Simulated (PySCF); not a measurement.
CH₇As₂GaO, singlet, geometry from GFN2-xTB (such geometries of metal compounds can be far from the true shape); DF-PBE0/pcseg-1 in PySCF.

Input for PySCF:
```python
from pyscf import gto, scf, dft

mol = gto.M(
    atom='''
Ga   -0.01453310   -0.14662619   -0.10117770
As    1.23934132    1.54262043   -1.41037997
H     2.46599894    0.70185869   -1.14597020
H     1.49834382    2.27102514   -0.10446439
As   -1.04444234   -0.33437551    2.16856901
H    -2.37438033   -0.35456020    1.45077543
H    -1.11322450    1.17930101    2.19142380
O    -0.21055856   -1.57977194   -1.09826180
C    -0.50486057   -2.83137743   -1.66876958
H    -1.02834945   -2.69162242   -2.61871902
H     0.42147505   -3.38137945   -1.85647401
H    -1.13737223   -3.42485355   -1.00158896
''',
    basis='pcseg-1',
    verbose=4,
    max_memory=1800,
)

mf = dft.RKS(mol)
mf.xc = 'pbe0'
mf = mf.density_fit(auxbasis='def2-universal-jkfit')
mf.kernel()
```

The log (banner, timings and long lists left out):

```
PySCF version 2.14.0

[INPUT] verbose = 4
[INPUT] num. atoms = 12
[INPUT] num. electrons = 118
[INPUT] charge = 0
[INPUT] spin (= nelec alpha-beta = 2S) = 0
[INPUT] symmetry False subgroup None
[INPUT] Mole.unit = angstrom
[INPUT] Symbol           X                Y                Z      unit          X                Y                Z       unit  Magmom
[INPUT]  1 Ga    -0.014533100000  -0.146626190000  -0.101177700000 AA   -0.027463578741  -0.277083341788  -0.191198142913 Bohr   0.0
[INPUT]  2 As     1.239341320000   1.542620430000  -1.410379970000 AA    2.342015669657   2.915130126859  -2.665231874872 Bohr   0.0
[INPUT]  3 H      2.465998940000   0.701858690000  -1.145970200000 AA    4.660062620068   1.326320702246  -2.165569824913 Bohr   0.0
[INPUT]  4 H      1.498343820000   2.271025140000  -0.104464390000 AA    2.831459460235   4.291615536602  -0.197409086870 Bohr   0.0
[INPUT]  5 As    -1.044442340000  -0.334375510000   2.168569010000 AA   -1.973709975500  -0.631878136662   4.098001511119 Bohr   0.0
[INPUT]  6 H     -2.374380330000  -0.354560200000   1.450775430000 AA   -4.486928539254  -0.670021672671   2.741568230948 Bohr   0.0
[INPUT]  7 H     -1.113224500000   1.179301010000   2.191423800000 AA   -2.103689420156   2.228555927323   4.141190804854 Bohr   0.0
[INPUT]  8 O     -0.210558560000  -1.579771940000  -1.098261800000 AA   -0.397898011583  -2.985336305873  -2.075414015072 Bohr   0.0
[INPUT]  9 C     -0.504860570000  -2.831377430000  -1.668769580000 AA   -0.954048208392  -5.350527897975  -3.153517471205 Bohr   0.0
[INPUT] 10 H     -1.028349450000  -2.691622420000  -2.618719020000 AA   -1.943298820847  -5.086429204539  -4.948661744989 Bohr   0.0
[INPUT] 11 H      0.421475050000  -3.381379450000  -1.856474010000 AA    0.796472412837  -6.389881083732  -3.508227436273 Bohr   0.0
[INPUT] 12 H     -1.137372230000  -3.424853550000  -1.001588960000 AA   -2.149322016386  -6.472035226244  -1.892728823788 Bohr   0.0

nuclear repulsion = 950.728754568624
number of shells = 29
number of NR pGTOs = 345
number of NR cGTOs = 144
basis = pcseg-1
ecp = {}

******** <class 'pyscf.df.df_jk.DFRKS'> ********
method = DFRKS
initial guess = minao
damping factor = 0
level_shift factor = 0
DIIS = <class 'pyscf.scf.diis.CDIIS'>
diis_start_cycle = 1
diis_space = 8
diis_damp = 0
SCF conv_tol = 1e-09
SCF conv_tol_grad = None
SCF max_cycles = 50
direct_scf = False
XC library pyscf.dft.libxc version 7.1.2
    S. Lehtola, C. Steigemann, M. J. T. Oliveira, and M. A. L. Marques,  SoftwareX 7, 1–5 (2018)
XC functionals = pbe0
    C. Adamo and V. Barone,  J. Chem. Phys. 110, 6158 (1999)
    M. Ernzerhof and G. E. Scuseria,  J. Chem. Phys. 110, 5029 (1999)
radial grids:
    Treutler-Ahlrichs [JCP 102, 346 (1995); DOI:10.1063/1.469408] (M4) radial grids

becke partition: Becke, JCP 88, 2547 (1988); DOI:10.1063/1.454033
pruning grids: <function nwchem_prune>
grids dens level: 3
symmetrized grids: False
atomic radii adjust function: <function treutler_atomic_radii_adjust>
small_rho_cutoff = 0
Set gradient conv threshold to 3.16228e-05
Initial guess from minao.
tot grids = 158608
******** <class 'pyscf.df.df.DF'> ********
auxbasis = def2-universal-jkfit
init E= -6510.53641062481
  HOMO = -0.27057786103588  LUMO = -0.088964756525868  gap/eV = 4.94194
cycle= 1 E= -6512.39209365484  delta_E= -1.86  |g|= 0.696  |ddm|= 3.46
  HOMO = -0.111311590711632  LUMO = -0.038528668382638  gap/eV = 1.98052
cycle= 2 E= -6511.88188456654  delta_E= 0.51  |g|= 1.67  |ddm|= 2.09
  HOMO = -0.236145538309041  LUMO = -0.0375088182429542  gap/eV = 5.40518
cycle= 3 E= -6512.49269540406  delta_E= -0.611  |g|= 0.097  |ddm|= 1.61
  HOMO = -0.242224535958223  LUMO = -0.0374142189619371  gap/eV = 5.57317
cycle= 4 E= -6512.49464807964  delta_E= -0.00195  |g|= 0.0566  |ddm|= 0.252
  HOMO = -0.242559475109962  LUMO = -0.0376725145593718  gap/eV = 5.57526
cycle= 5 E= -6512.49571219261  delta_E= -0.00106  |g|= 0.00877  |ddm|= 0.102
  HOMO = -0.241751469835625  LUMO = -0.0363884553670405  gap/eV = 5.58821
cycle= 6 E= -6512.49573961813  delta_E= -2.74e-05  |g|= 0.003  |ddm|= 0.0173
  HOMO = -0.241983795450324  LUMO = -0.036603362279175  gap/eV = 5.58869
cycle= 7 E= -6512.49574271091  delta_E= -3.09e-06  |g|= 0.000537  |ddm|= 0.00462
  HOMO = -0.242001812383742  LUMO = -0.0365873715686246  gap/eV = 5.58961
cycle= 8 E= -6512.49574279152  delta_E= -8.06e-08  |g|= 0.000184  |ddm|= 0.00074
  HOMO = -0.241991218521559  LUMO = -0.0365762205639353  gap/eV = 5.58963
cycle= 9 E= -6512.49574280028  delta_E= -8.76e-09  |g|= 4.32e-05  |ddm|= 0.000226
  HOMO = -0.241994083056089  LUMO = -0.0365800332034778  gap/eV = 5.58960
cycle= 10 E= -6512.49574280084  delta_E= -5.62e-10  |g|= 1.01e-05  |ddm|= 6.47e-05
  HOMO = -0.241993080613456  LUMO = -0.0365801480264453  gap/eV = 5.58957
Extra cycle  E= -6512.49574280085  delta_E= -3.64e-12  |g|= 1.59e-05  |ddm|= 2.68e-05
converged SCF energy = -6512.49574280085
```
